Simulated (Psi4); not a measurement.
ClO3Re (SMILES [O]=[Re](=[O])(=[O])[Cl]), singlet, geometry from GFN2-xTB (such geometries of metal compounds can be far from the true shape) (core potentials on Re); BLYP/def2-SVPD run with Psi4.

Input for Psi4:
```
memory 2 GB

molecule {
0 1
Re    0.16812656   -0.01347504   -0.11910118
O     1.15972568    1.26571270    0.26276853
O     0.90492451   -1.46700243    0.21226182
O    -0.32992847    0.06225496   -1.70391054
Cl   -1.55807447    0.12487682    1.10374294
}

set {
  basis def2-svpd
  scf_type pk
  puream true
  d_convergence 1e-8
  dft_radial_points 99
  dft_spherical_points 590
}

energy('blyp')
print_variables()
```

Output, abridged:

```
   => Loading Basis Set <=

    Name: DEF2-SVPD
    Role: ORBITAL
    Keyword: BASIS

    !!!  WARNING: ECP capability is in beta. Please check occupations closely.  !!!

         ---------------------------------------------------------
                                   SCF
               by Justin Turney, Rob Parrish, Andy Simmonett
                          and Daniel G. A. Smith
                              RKS Reference
         ---------------------------------------------------------

  ==> Geometry <==

    Molecular point group: c1
    Full point group: C1

    Geometry (in Angstrom), charge = 0, multiplicity = 1:

       Center              X                  Y                   Z               Mass
    ------------   -----------------  -----------------  -----------------  -----------------
         RE           0.150732288975    -0.012080918719    -0.106779043197   186.955750100000
         O            1.142331408975     1.267106821281     0.275090666803    15.994914619570
         O            0.887530238975    -1.465608308719     0.224583956803    15.994914619570
         O           -0.347322741025     0.063649081281    -1.691588403197    15.994914619570
         CL          -1.575468741025     0.126270941281     1.116065076803    34.968852682000

  Running in c1 symmetry.

  Rotational constants: A =      0.13987  B =      0.07651  C =      0.07651 [cm^-1]
  Rotational constants: A =   4193.14722  B =   2293.57994  C =   2293.57994 [MHz]
  Nuclear repulsion =  285.660841118122107

  Charge       = 0
  Multiplicity = 1
  Electrons    = 56
  Nalpha       = 28
  Nbeta        = 28

  ==> Algorithm <==

  SCF Algorithm Type is PK.
  DIIS enabled.
  MOM disabled.
  Fractional occupation disabled.
  Guess Type is SAD.
  Energy threshold   = 1.00e-06
  Density threshold  = 1.00e-08
  Integral threshold = 1.00e-12

  ==> Primary Basis <==

  Basis Set: DEF2-SVPD
    Blend: DEF2-SVPD
    Number of shells: 51
    Number of basis functions: 131
    Number of Cartesian functions: 144
    Spherical Harmonics?: true
    Max angular momentum: 3

  Core potential: DEF2-SVPD
    Number of shells: 4
    Number of ECP primitives: 10
    Number of ECP core electrons: 60
    Max angular momentum: 3

  ==> DFT Potential <==

   => LibXC <=

    Version 7.1.2
    S. Lehtola, C. Steigemann, M. J. T. Oliveira, and M. A. L. Marques,  SoftwareX 7, 1–5 (2018) (10.1016/j.softx.2017.11.002)

   => Composite Functional: BLYP <=

    BLYP GGA Exchange-Correlation Functional

    P.J. Stephens et. al., J. Phys. Chem., 98, 11623-11627, 1994
    B. Miehlich et. al., Chem. Phys. Lett., 157(3), 200-206 1989

    Deriv               =              1
    GGA                 =           TRUE
    Meta                =          FALSE

    Exchange Hybrid     =          FALSE
    MP2 Hybrid          =          FALSE

   => Exchange Functionals <=

    1.0000     XC_GGA_X_B88

   => Correlation Functionals <=

    1.0000     XC_GGA_C_LYP

   => LibXC Density Thresholds  <==

    XC_GGA_C_LYP:  1.00E-14
    XC_GGA_X_B88:  1.00E-15

   => Molecular Quadrature <=

    Radial Scheme          =       TREUTLER
    Pruning Scheme         =           NONE
    Nuclear Scheme         =       TREUTLER

    Blocking Scheme        =         OCTREE
    BS radius alpha        =              1
    Pruning alpha          =              1
    Radial Points          =             99
    Spherical Points       =            590
    Total Points           =         280360
    Total Blocks           =           2149
    Max Points             =            256
    Max Functions          =            128
    Weights Tolerance      =       1.00E-15

  ==> Integral Setup <==

  Using in-core PK algorithm.
   Calculation information:
      Number of atoms:                   5
      Number of AO shells:              51
      Number of primitives:             86
      Number of atomic orbitals:       144
      Number of basis functions:       131

[...]
    wK tasked:                  No
    Schwarz Cutoff:          1E-12

  Minimum eigenvalue in the overlap matrix is 1.2838859696E-03.
  Reciprocal condition number of the overlap matrix is 1.7066380005E-04.
    Using symmetric orthogonalization.

  ==> Pre-Iterations <==

  SCF Guess: Superposition of Atomic Densities via on-the-fly atomic UHF (no occupation information).

   -------------------------
    Irrep   Nso     Nmo
   -------------------------
     A        131     131
   -------------------------
    Total     131     131
   -------------------------

  ==> Iterations <==

                        Total Energy        Delta E     RMS |[F,P]|

   @RKS iter SAD:  -763.09062374170821   -7.63091e+02   0.00000e+00
   @RKS iter   1:  -762.15095121715319    9.39673e-01   1.59485e-02 DIIS/ADIIS
   @RKS iter   2:  -748.17510126569050    1.39758e+01   3.92033e-02 DIIS/ADIIS
   @RKS iter   3:  -763.26629713127238   -1.50912e+01   9.58791e-03 DIIS/ADIIS
   @RKS iter   4:  -763.54367680481698   -2.77380e-01   7.20667e-03 DIIS/ADIIS
   @RKS iter   5:  -763.84859032306224   -3.04914e-01   4.50223e-03 DIIS/ADIIS
   @RKS iter   6:  -763.93432783410253   -8.57375e-02   2.75738e-03 DIIS/ADIIS
   @RKS iter   7:  -763.98347090614448   -4.91431e-02   5.39420e-04 DIIS/ADIIS
   @RKS iter   8:  -763.98247263440430    9.98272e-04   6.53957e-04 DIIS/ADIIS
   @RKS iter   9:  -763.98474933320142   -2.27670e-03   3.02540e-04 DIIS/ADIIS
   @RKS iter  10:  -763.98534512948299   -5.95796e-04   7.96982e-05 DIIS
   @RKS iter  11:  -763.98538645346150   -4.13240e-05   2.09489e-05 DIIS
   @RKS iter  12:  -763.98538931180838   -2.85835e-06   3.78860e-06 DIIS
   @RKS iter  13:  -763.98538942361267   -1.11804e-07   5.82736e-07 DIIS
   @RKS iter  14:  -763.98538942615210   -2.53942e-09   8.57507e-08 DIIS
   @RKS iter  15:  -763.98538942620610   -5.40012e-11   1.76742e-08 DIIS
   @RKS iter  16:  -763.98538942620769   -1.59162e-12   3.14414e-09 DIIS
  Energy and wave function converged.

  ==> Post-Iterations <==

   Electrons on quadrature grid:
      Ntotal   =   55.9999990950 ; deviation = -9.050e-07

    Orbital Energies [Eh]
    ---------------------

    Doubly Occupied:

[...]
      28A     -0.311666

    Virtual:

[...]
     131A    504.101452

    Final Occupation by Irrep:
              A
    DOCC [    28 ]
    NA   [    28 ]
    NB   [    28 ]

  @RKS Final Energy:  -763.98538942620769

   => Energetics <=

    Nuclear Repulsion Energy =            285.6608411181221072
    One-Electron Energy =               -1645.5226304205211818
    Two-Electron Energy =                 658.3419703727192882
    DFT Exchange-Correlation Energy =     -62.4655704965279170
    Empirical Dispersion Energy =           0.0000000000000000
    VV10 Nonlocal Energy =                  0.0000000000000000
    Total Energy =                       -763.9853894262076892

Computation Completed

Properties will be evaluated at   0.000000,   0.000000,   0.000000 [a0]

Properties computed using the SCF density matrix

 Multipole Moments:

 ------------------------------------------------------------------------------------
     Multipole            Electronic (a.u.)      Nuclear  (a.u.)        Total (a.u.)
 ------------------------------------------------------------------------------------

 L = 1.  Multiply by 2.5417464519 to convert [e a0] to [Debye]
 Dipole X            :         20.3254272          -20.9035325           -0.5781053
 Dipole Y            :         -1.6290567            1.6753801            0.0463234
 Dipole Z            :        -14.3985900           14.8081026            0.4095126
 Magnitude           :                                                    0.7099663

 ------------------------------------------------------------------------------------

  Variable Map:
  ----------------------------------------------------------------------------
[...]
  Array Variable Map:
  ----------------------------------------------------------------------------
[...]
[...]
```
